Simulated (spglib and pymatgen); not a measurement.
```yaml
crystal:
  lattice:
    - [-1.99293, 5.86246, 2.76816]
    - [1.99293, -5.86246, 2.76816]
    - [1.99293, 5.86246, -2.76816]
  atoms:
    - { symbol: Cu, position: [0.09469, 0.26159, 0.83310] }
    - { symbol: Cu, position: [0.42849, 0.26159, 0.16690] }
    - { symbol: Ge, position: [0.73323, 0.23323, 0.50000] }
    - { symbol: Se, position: [0.66928, 0.99928, 0.67000] }
    - { symbol: Se, position: [0.32928, 0.99928, 0.33000] }
    - { symbol: Se, position: [0.00703, 0.00703, 0.00000] }
```

Give it as an XYZ file.


```xyz
6
Lattice="-1.9929 5.8625 2.7682 1.9929 -5.8625 2.7682 1.9929 5.8625 -2.7682" Properties=species:S:1:pos:R:3 pbc="T T T"
Cu     1.9929     3.9056    -1.3199
Cu     0.0000     1.9569     1.4482
Ge     0.0000     5.8625     1.2912
Se     1.9929     1.9932     2.7642
Se     1.9929    -1.9932     2.7642
Se     0.0000     0.0000     0.0389
```

Coordinates from mp-4728 of the Materials Project (computed, not measured). By spglib and pymatgen, symprec 0.01 Å.
